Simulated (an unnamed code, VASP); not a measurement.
# Cr3Pd: VASP beside the unnamed code

Wanted: the spread between two codes on one cell, functional and k mesh. The two relaxations start from unlike cells of this crystal (the structure described is the unnamed code's start), so only their ends are compared.

Method: plane waves, with VASP 6.6.1 beside it; PBE, in the unnamed code.

**1. Starting point**

Symmetry: Pm-3m, No. 221, cubic system. The conventional cell has a = 3.856 Å, b = 3.856 Å, c = 3.856 Å, α = 90.00°, β = 90.00°, γ = 90.00°. Cr has 8 Cr at 2.73 Å and 4 Pd at 2.73 Å nearest. Pd has 12 Cr at 2.73 Å nearest. As first built, before any earlier steps moved the atoms or strained the cell (in the runner's words): invented: Ni3Pt (Pm-3m) with Pd for Pt, Cr for Ni. Farther neighbours are not listed.

**2. VASP: relaxation of cell and atoms, PBE**

The relaxed volume is the usual yardstick between codes: in a stiff, nearly cubic crystal its relative difference is about their pressure difference at one cell divided by the bulk modulus.

Lines of VASP's logs that name or quote its potential files are left out.

Contents of INCAR:

```
SYSTEM = Cr3Pd
PREC = Accurate
ENCUT = 500
EDIFF = 1E-07
NELM = 200
ISMEAR = -1
SIGMA = 0.1
LREAL = .FALSE.
ALGO = Normal
GGA = PE
NBANDS = 31
ISPIN = 2
MAGMOM = -0 -0 -0 -0
LASPH = .TRUE.
LMAXMIX = 4
LORBIT = 11
LWAVE = .FALSE.
LCHARG = .FALSE.
ISIF = 3
IBRION = 2
NSW = 80
EDIFFG = -0.005
GGA_COMPAT = .FALSE.
NELMIN = 4
```

Contents of POSCAR:

```
Cr3Pd
1.0
    3.6924865590      0.0000000000      0.0000000000
    0.0000000000      3.6924865590      0.0000000000
    0.0000000000      0.0000000000      3.6924865590
Cr Pd
3 1
Direct
    0.4999998703      0.0000000000      0.4999998703
    0.0000000000      0.4999998703      0.4999998703
    0.4999998703      0.4999998703      0.0000000000
    0.0000000000      0.0000000000      0.0000000000
```

Contents of KPOINTS:

```
Automatic mesh
0
Gamma
9 9 9
0 0 0
```

PAW data sets: Cr_pv and Pd (PBE family, release 64).

Started as:

```sh
mpirun -np 1 vasp_std
```

Numbers of over 12 decimals in the logs are rounded to 6 here.

Log:

```text
[banner, memory and clock lines left out]
running    1 mpi-ranks, on    1 nodes
 distrk:  each k-point on    1 cores,    1 groups
 distr:  one band on    1 cores,    1 groups

 POSCAR found type information on POSCAR CrPd
 POSCAR found :  2 types and       4 ions
 LDA part: xc-table for (Slater+PW92), standard interpolation
 POSCAR, INCAR and KPOINTS ok, starting setup
 FFT: planning ... GRIDC
 FFT: planning ... GRID_SOFT
 FFT: planning ... GRID
 WAVECAR not read
 entering main loop
       N       E                     dE             d eps       ncg     rms          rms(c)
DAV:   1     0.520883342316E+03    0.52088E+03   -0.24868E+04  4412   0.171E+03
DAV:   2    -0.995851547139E+01   -0.53084E+03   -0.50859E+03  4529   0.504E+02
DAV:   3    -0.376205769654E+02   -0.27662E+02   -0.26057E+02  5330   0.127E+02
DAV:   4    -0.382663555929E+02   -0.64578E+00   -0.64206E+00  4881   0.185E+01
DAV:   5    -0.382827927197E+02   -0.16437E-01   -0.16434E-01  5375   0.297E+00    0.224E+01
DAV:   6    -0.339721552806E+02    0.43106E+01   -0.38861E+01  5032   0.532E+01    0.952E+00
DAV:   7    -0.337379108676E+02    0.23424E+00   -0.13445E+01  5348   0.350E+01    0.870E+00
DAV:   8    -0.328934365368E+02    0.84447E+00   -0.20909E+00  5201   0.128E+01    0.210E+00
DAV:   9    -0.328409831057E+02    0.52453E-01   -0.35232E-01  5174   0.385E+00    0.930E-01
DAV:  10    -0.328336517981E+02    0.73313E-02   -0.41863E-02  4508   0.217E+00    0.302E-01
DAV:  11    -0.328327965553E+02    0.85524E-03   -0.25501E-03  5994   0.462E-01    0.140E-01
DAV:  12    -0.328327713003E+02    0.25255E-04   -0.64073E-04  5589   0.159E-01    0.521E-02
DAV:  13    -0.328327651296E+02    0.61707E-05   -0.35254E-05  4760   0.537E-02    0.883E-03
DAV:  14    -0.328327648989E+02    0.23074E-06   -0.18350E-06  6126   0.957E-03    0.627E-03
DAV:  15    -0.328327650561E+02   -0.15719E-06   -0.69979E-07  4629   0.778E-03    0.214E-03
DAV:  16    -0.328327652423E+02   -0.18626E-06   -0.25137E-07  2855   0.323E-03    0.524E-04
DAV:  17    -0.328327652402E+02    0.20755E-08   -0.11850E-08  2233   0.734E-04
   1 F= -.32832765E+02 E0= -.32749740E+02  d E =-.328328E+02  mag=    -0.0000
 curvature:   0.00 expect dE= 0.000E+00 dE for cont linesearch  0.000E+00
 trial: gam= 0.00000 g(F)=  0.000E+00 g(S)=  0.261E-04 ort = 0.000E+00 (trialstep = 0.100E+01)
 search vector abs. value=  0.261E-04
 bond charge predicted
       N       E                     dE             d eps       ncg     rms          rms(c)
DAV:   1    -0.328334533025E+02   -0.68806E-03   -0.14239E-02  4542   0.120E+00    0.205E-01
DAV:   2    -0.328328339137E+02    0.61939E-03   -0.47735E-03  4746   0.561E-01    0.625E-02
DAV:   3    -0.328328202110E+02    0.13703E-04   -0.76685E-04  5046   0.267E-01    0.744E-02
DAV:   4    -0.328327620377E+02    0.58173E-04   -0.15980E-04  5146   0.124E-01    0.186E-02
DAV:   5    -0.328327613509E+02    0.68687E-06   -0.20067E-05  4694   0.308E-02    0.657E-03
DAV:   6    -0.328327604485E+02    0.90233E-06   -0.23228E-06  4004   0.139E-02    0.175E-03
DAV:   7    -0.328327600855E+02    0.36306E-06   -0.15500E-07  2852   0.325E-03    0.849E-04
DAV:   8    -0.328327598263E+02    0.25920E-06   -0.23945E-08  2170   0.148E-03    0.163E-04
DAV:   9    -0.328327598606E+02   -0.34316E-07   -0.82528E-09  2170   0.722E-04
   2 F= -.32832760E+02 E0= -.32749848E+02  d E =0.537966E-05  mag=     0.0000
 trial-energy change:    0.000005  1 .order    0.000009   -0.000026    0.000044
 step:   0.4463(harm=  0.3746)  dis= 0.00000  next Energy=   -32.832771 (dE=-0.613E-05)
 bond charge predicted
       N       E                     dE             d eps       ncg     rms          rms(c)
DAV:   1    -0.328329869555E+02   -0.22713E-03   -0.43669E-03  4542   0.664E-01    0.114E-01
DAV:   2    -0.328327941098E+02    0.19285E-03   -0.14637E-03  4746   0.311E-01    0.344E-02
DAV:   3    -0.328327913129E+02    0.27969E-05   -0.23353E-04  5046   0.147E-01    0.411E-02
DAV:   4    -0.328327720400E+02    0.19273E-04   -0.48875E-05  5146   0.687E-02    0.103E-02
DAV:   5    -0.328327708814E+02    0.11586E-05   -0.60386E-06  4680   0.170E-02    0.354E-03
DAV:   6    -0.328327709379E+02   -0.56481E-07   -0.67225E-07  3878   0.743E-03
   3 F= -.32832771E+02 E0= -.32749796E+02  d E =-.569765E-05  mag=    -0.0000
 curvature:  -0.18 expect dE=-0.527E-06 dE for cont linesearch -0.527E-06
 trial: gam= 0.00000 g(F)=  0.673E-46 g(S)=  0.285E-05 ort =-0.864E-05 (trialstep = 0.889E+00)
 search vector abs. value=  0.285E-05
 reached required accuracy - stopping structural energy minimisation
```

OUTCAR, selected parts (step 2):

```text
ion  position               nearest neighbor table
   1  0.500  0.000  0.500-   2 2.61   3 2.61   4 2.61   4 2.61   2 2.61   4 2.61   3 2.61   2 2.61
                             3 2.61   3 2.61   2 2.61   4 2.61
   2  0.000  0.500  0.500-   1 2.61   3 2.61   4 2.61   4 2.61   1 2.61   4 2.61   3 2.61   1 2.61
                             3 2.61   3 2.61   4 2.61   1 2.61
   3  0.500  0.500  0.000-   1 2.61   2 2.61   4 2.61   4 2.61   2 2.61   4 2.61   1 2.61   1 2.61
                             2 2.61   1 2.61   4 2.61   2 2.61
   4  0.000  0.000  0.000-   1 2.61   2 2.61   3 2.61   1 2.61   2 2.61   2 2.61   3 2.61   1 2.61
                             3 2.61   2 2.61   1 2.61   3 2.61

  LATTYP: Found a simple cubic cell.
 ALAT       =     3.6924865590

 Subroutine GETGRP returns: Found 48 space group operations
 (whereof 48 operations were pure point group operations)

The static configuration has the point symmetry O_h .

 Found     35 irreducible k-points:

   k-points           NKPTS =     35   k-points in BZ     NKDIM =     35   number of bands    NBANDS=     31

   dimension x,y,z NGX =    28 NGY =   28 NGZ =   28
   dimension x,y,z NGXF=    56 NGYF=   56 NGZF=   56

   ENCUT  =  500.0 eV  36.75 Ry    6.06 a.u.   6.73  6.73  6.73*2*pi/ulx,y,z

   NELECT =      46.0000    total number of electrons

 k-points in reciprocal lattice and weights: Automatic mesh
   0.00000000  0.00000000  0.00000000       0.001
   0.11111111  0.00000000  0.00000000       0.008
   0.22222222  0.00000000  0.00000000       0.008
   0.33333333  0.00000000  0.00000000       0.008
   0.44444444  0.00000000  0.00000000       0.008
   0.11111111  0.11111111  0.00000000       0.016
   0.22222222  0.11111111  0.00000000       0.033
   0.33333333  0.11111111  0.00000000       0.033
   0.44444444  0.11111111  0.00000000       0.033
[...]
0.44444444  0.44444444  0.33333333       0.033
   0.44444444  0.44444444  0.44444444       0.011

 average (electrostatic) potential at core
       1 -66.0388       2 -66.0388       3 -66.0388       4 -71.0008

 E-fermi :  10.5471

 spin component 1
 k-point     1 :       0.0000    0.0000    0.0000
  band No.  band energies     occupation
    ...
     15       5.7323      1.00000
     16       6.5809      1.00000
     17       9.2712      1.00000
     18       9.2712      1.00000
     19       9.2712      1.00000
     20      10.6564      0.25108
     21      10.6564      0.25108
     22      12.2339      0.00000
     23      12.2339      0.00000
     24      12.2339      0.00000
    ...

 k-point     2 :       0.1111    0.0000    0.0000
  band No.  band energies     occupation
    ...
     16       6.6647      1.00000
     17       9.2005      1.00000
     18       9.3136      1.00000
     19       9.3136      1.00000
     20      10.5219      0.56290
     21      10.6855      0.20041
     22      11.7123      0.00001
     23      11.7123      0.00001
     24      12.2255      0.00000
     25      12.2285      0.00000
    ...

 k-point     3 :       0.2222    0.0000    0.0000
  band No.  band energies     occupation
    ...
     16       6.8951      1.00000
     17       9.0130      1.00000
     18       9.4000      0.99999
     19       9.4000      0.99999
     20      10.0880      0.98996
     21      10.7706      0.09668
     22      10.8458      0.04805
     23      10.8458      0.04805
     24      11.7901      0.00000
     25      12.1248      0.00000
    ...

 k-point     4 :       0.3333    0.0000    0.0000
  band No.  band energies     occupation
    ...
     18       9.2645      1.00000
     19       9.3086      1.00000
     20       9.3086      1.00000
     21      10.3708      0.85362
     22      10.3708      0.85361
     23      10.9077      0.02645
     24      10.9684      0.01459
     25      11.5186      0.00006
     26      11.7358      0.00001
     27      11.7358      0.00001
    ...

 k-point     5 :       0.4444    0.0000    0.0000
  band No.  band energies     occupation
    ...
     18       8.6151      1.00000
     19       8.9970      1.00000
     20       8.9970      1.00000
     21      10.4511      0.72317
     22      10.4511      0.72317
     23      10.5510      0.49030
     24      11.0903      0.00436
     25      11.1533      0.00233
     26      11.3114      0.00048
     27      11.3114      0.00048
    ...

 k-point     6 :       0.1111    0.1111    0.0000
  band No.  band energies     occupation
    ...
     16       6.7479      1.00000
     17       9.1158      1.00000
     18       9.3405      0.99999
     19       9.3819      0.99999
     20      10.4753      0.67226
     21      10.6008      0.36891
     22      11.3670      0.00028
     23      11.4148      0.00017
     24      11.9327      0.00000
     25      12.1528      0.00000
    ...

  Total        0.0088792      0.0088792      0.0088792     -0.0000000     -0.0000000      0.0000000
  in kB        0.2826923      0.2826923      0.2826923     -0.0000000     -0.0000000      0.0000000
  external PRESSURE =       0.2826923 kB  Pullay stress =       0.0000000 kB

  energy-cutoff  :      500.00
  volume of cell :       50.32
      direct lattice vectors                 reciprocal lattice vectors
     3.691952348 -0.000000000  0.000000000     0.270859401  0.000000000  0.000000000
    -0.000000000  3.691952348  0.000000000     0.000000000  0.270859401  0.000000000
    -0.000000000 -0.000000000  3.691952348    -0.000000000 -0.000000000  0.270859401

 POSITION                                       TOTAL-FORCE (eV/Angst)
 -----------------------------------------------------------------------------------
      1.84598     -0.00000      1.84598         0.000000     -0.000000      0.000000
     -0.00000      1.84598      1.84598        -0.000000     -0.000000      0.000000
      1.84598      1.84598      0.00000         0.000000      0.000000      0.000000
      0.00000      0.00000      0.00000         0.000000      0.000000      0.000000
 -----------------------------------------------------------------------------------
    total drift:                                0.000610      0.000610      0.000610

  FREE ENERGIE OF THE ION-ELECTRON SYSTEM (eV)
  ---------------------------------------------------
  free  energy   TOTEN  =       -32.8327709379 eV

  energy  without entropy=      -32.6668214660  energy(sigma->0) =      -32.74979620

 reached required accuracy - stopping structural energy minimisation

 total charge
# of ion       s       p       d       tot
------------------------------------------
    1        0.401   6.328   4.152  10.882
    2        0.401   6.328   4.152  10.882
    3        0.401   6.328   4.152  10.882
    4        0.671   0.808   8.418   9.897
--------------------------------------------------
tot          1.875  19.792  20.876  42.542

 magnetization (x)
# of ion       s       p       d       tot
------------------------------------------
    1       -0.000  -0.000  -0.000  -0.000
    2       -0.000  -0.000  -0.000  -0.000
    3       -0.000  -0.000  -0.000  -0.000
    4       -0.000  -0.000   0.000   0.000
--------------------------------------------------
tot         -0.000  -0.000  -0.000  -0.000

[... 1 further part left out ...]
```

CONTCAR:

```
Cr3Pd
   1.00000000000000
     3.6919523481233805   -0.0000000000000000    0.0000000000000000
    -0.0000000000000000    3.6919523481233805    0.0000000000000000
    -0.0000000000000000   -0.0000000000000000    3.6919523481233805
  Cr              Pd
     3     1
Direct
     0.4999998703000017    0.0000000000000000    0.4999998703000017
     0.0000000000000000    0.4999998703000017    0.4999998703000017
     0.4999998703000017    0.4999998703000017    0.0000000000000000
     0.0000000000000000    0.0000000000000000    0.0000000000000000
```

This run allows spin, but its moments start at zero, where symmetry between the spins tends to hold them, although Cr can carry a moment.

(Continued in part 2 of 2.)

[Lines on the potential files, build, host, timing and source positions are cut from VASP's logs without a mark.]

[Logs are printed without paths, hosts, clocks, repeated set-up lines and the standing remarks that a program may print on its own settings, such as how far it seeks lower states.]

[Hosts, paths, dates, database ids (printed as entryN), source tags and the programs' standing remarks are cut or masked in the printed files.]

[VASP runs that did not converge can be left out without a line of their own.]
